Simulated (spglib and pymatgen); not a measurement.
Space group P4₁2₁2 (No. 92); a = b = 6.281 Å, c = 9.436 Å, α = β = γ = 90.00°

| atom | site | symmetry | x | y | z |
|---|---|---|---|---|---|
| Ce | 4a | ..2 | 0.2711 | 0.2711 | 0.0000 |
| Mg | 8b | 1 | 0.0272 | 0.2632 | 0.3503 |
| H | 8b | 1 | 0.0349 | 0.0294 | 0.1286 |
| H | 8b | 1 | 0.0719 | 0.4360 | 0.1767 |
| H | 8b | 1 | 0.3040 | 0.1597 | 0.2550 |
| H | 4a | ..2 | 0.2436 | 0.2436 | 0.5000 |

Problem. Decompose the zone-centre vibrations into irreducible representations and say which are IR or Raman active.

Solution. Point group 422, 40 atoms in the primitive cell, 120 modes. Γ = 14A1 + 16A2 + 16B1 + 14B2 + 30E. Acoustic: A2 + E. IR active: 15A2 + 29E. Raman active: 14A1 + 16B1 + 14B2 + 29E. Silent: none. (Labels as in phonopy's character tables, standard setting.)

Coordinates from mp-697677 of the Materials Project (computed, not measured). Worked out with spglib and pymatgen to 0.01 Å.
